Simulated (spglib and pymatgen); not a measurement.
Simulated powder pattern, Cu Kα1, λ = 1.54056 Å (kinematic, ideal powder, no thermal factors, no anomalous dispersion; the 14 strongest lines at most, above 1 %, up to 2θ = 90°):

```json
[
 {"2θ (°)": "22.24", "I/Imax (%)": "19"},
 {"2θ (°)": "24.96", "I/Imax (%)": "54"},
 {"2θ (°)": "31.62", "I/Imax (%)": "76"},
 {"2θ (°)": "33.72", "I/Imax (%)": "28"},
 {"2θ (°)": "34.89", "I/Imax (%)": "72"},
 {"2θ (°)": "35.63", "I/Imax (%)": "100"},
 {"2θ (°)": "38.70", "I/Imax (%)": "18"},
 {"2θ (°)": "51.22", "I/Imax (%)": "73"},
 {"2θ (°)": "51.54", "I/Imax (%)": "26"},
 {"2θ (°)": "55.24", "I/Imax (%)": "18"},
 {"2θ (°)": "56.37", "I/Imax (%)": "13"},
 {"2θ (°)": "60.02", "I/Imax (%)": "23"},
 {"2θ (°)": "60.88", "I/Imax (%)": "32"},
 {"2θ (°)": "65.16", "I/Imax (%)": "13"}
]
```

Question: Pick the candidate that matches the pattern.
A. V5Si3N, P6₃/mcm (No. 193), a = b = 7.0564 Å, c = 4.9383 Å, α = β = 90.00°, γ = 120.00°
B. VBiO4, Pbcn (No. 60), a = 5.1089 Å, b = 12.0557 Å, c = 5.3716 Å, α = β = γ = 90.00°
C. V2SiO4, Pnma (No. 62), a = 10.4888 Å, b = 6.1600 Å, c = 4.8063 Å, α = β = γ = 90.00°
D. Nb4V2Si5, Ibam (No. 72), a = 7.8757 Å, b = 16.4228 Å, c = 5.0006 Å, α = β = γ = 90.00°

Answer: C, V2SiO4, Pnma (No. 62), a = 10.4888 Å, b = 6.1600 Å, c = 4.8063 Å, α = β = γ = 90.00°

Other candidates: V5Si3N, DFT-relaxed, Materials Project mp-1207841; Nb4V2Si5, DFT-relaxed, Materials Project mp-1191280; VBiO4, DFT-relaxed, Materials Project mp-540864.

Coordinates from mp-772047 of the Materials Project (computed, not measured). Analysis: spglib and pymatgen, 0.01 Å.
